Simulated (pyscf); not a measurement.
PySCF, gas phase, ωB97X-D3(BJ)/def2-SVP geometries.

Problem. For water (H₂O) + H₂N–Si(OH)(OH)–OH → orthosilicic acid (HO–Si(OH)(OH)–OH) + ammonia (NH₃), a four-centre exchange (singlet surface; H–O, N–Si broken, O–Si, H–N formed), PBE/def2-TZVP gives ΔE‡ = 0.51 eV and ΔE = -0.52 eV (zero: the separated reactants). In which direction and how far do B3LYP-D3(BJ)/def2-TZVP, M06-2X/def2-TZVP, ωB97M-D3(BJ)/def2-TZVP move these?

Solution. B3LYP-D3(BJ): ΔE‡ = 0.69 eV, ΔE = -0.53 eV; M06-2X: ΔE‡ = 0.68 eV, ΔE = -0.54 eV; ωB97M-D3(BJ): ΔE‡ = 0.68 eV, ΔE = -0.52 eV. PBE's barrier lies under all of them, by 0.16 to 0.17 eV. Its reaction energy matches one of them and lies within 0.02 eV of the others. Low barriers are usual for a GGA, whose delocalisation error favours stretched bonds. On the reactant side the descent ends in a bound adduct, 0.45 eV under the separated species and 1.13 eV under the saddle at ωB97X-D3(BJ)/def2-TZVP. On the product side the descent ends in an adduct with a N–Si contact, 0.24 eV under the separated species and 1.43 eV under the saddle at ωB97X-D3(BJ)/def2-TZVP. What is counted as broken (N–Si) persists as a longer contact in the product adduct; parting that adduct is a step of its own. This is the saddle that the search found; another between the same sides may lie lower.
